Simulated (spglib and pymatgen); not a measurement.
This cell was written in a non-standard basis with a shifted origin.

```cif
data_Au6Y2
_chemical_formula_sum 'Au6 Y2'
_space_group_name_H-M_alt 'P 1'
_space_group_IT_number 1
_cell_length_a 7.98699
_cell_length_b 5.00050
_cell_length_c 9.47824
_cell_angle_alpha 58.158
_cell_angle_beta 147.423
_cell_angle_gamma 128.761
loop_
_space_group_symop_operation_xyz
  'x, y, z'
loop_
_atom_site_label
_atom_site_type_symbol
_atom_site_fract_x
_atom_site_fract_y
_atom_site_fract_z
_atom_site_occupancy
Au1 Au 0.50947 0.55831 0.15047 1
Au2 Au 0.75948 0.31602 0.64277 1
Au3 Au 0.24406 0.80060 0.64277 1
Au4 Au 0.93670 0.31602 0.31999 1
Au5 Au 0.67129 0.55831 0.81229 1
Au6 Au 0.42128 0.80060 0.31999 1
Y1 Y 0.99586 0.05831 0.13686 1
Y2 Y 0.18490 0.05831 0.82590 1
```

**Question.** What is the symmetry of this crystal? Give space group, standard cell and sites.

**Answer.** Orthorhombic, point group mmm, Pearson symbol oP8; the primitive cell holds 8 atoms. Sites, in one of the equivalent choices of origin:

Space group Pmmn, origin choice 1 (No. 59); a = 5.0005 Å, b = 6.2279 Å, c = 5.1034 Å, α = 90.00°, β = 90.00°, γ = 90.00°

```tsv
atom	site	symmetry	x	y	z
Y	2a	mm2	0.0000	0.0000	0.3445
Au	4e	m..	0.5000	0.2423	0.1614
Au	2b	mm2	0.0000	0.5000	0.3309
```

The structure is the DFT-relaxed one (GGA, GGA+U or r2SCAN) of Materials Project entry mp-1079467. Worked out with spglib and pymatgen to 0.01 Å.
